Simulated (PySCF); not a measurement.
Gas-phase reaction: 3 GeH₂ + S → GeS + Ge₂H₆

Computed with PySCF and rigid-rotor harmonic-oscillator thermochemistry at 1 bar. † marks an energy on the PBE0/def2-TZVP geometry and frequencies; other levels use their own. CCSD(T) freezes the core. 6-31G* has spherical d functions here. Open shells (unrestricted): S (multiplicity 3); the rest are closed-shell singlets. Spin-orbit splitting is ignored; it lowers the true energy and changes the entropy of S. B3LYP is the form with VWN-RPA correlation. Ge: all electrons, no relativistic terms. GeH₂: computed as isolated molecules; such fragments, hydroxides, amides, oligomers or adducts are transient or little studied in the gas. CCSD(T) isn't extrapolated to the basis-set limit. Warning, large T1 diagnostic: GeS (CCSD(T)/def2-SVP†).

HF/6-31G* gives ΔH°(298 K) = -565 kJ.

Task: What do PBE0/def2-SVP†, B3LYP/def2-TZVP†, CCSD(T)/def2-SVP† give?

Result: PBE0/def2-SVP†: -784 kJ; B3LYP/def2-TZVP†: -726 kJ; CCSD(T)/def2-SVP†: -731 kJ. For scale, ΔH°(298 K) is -565 kJ at this level, -758 kJ at ωB97M-V/def2-TZVP†, and runs from -911 to -565 kJ over the 19 levels computed († marks an energy on the PBE0/def2-TZVP geometry).
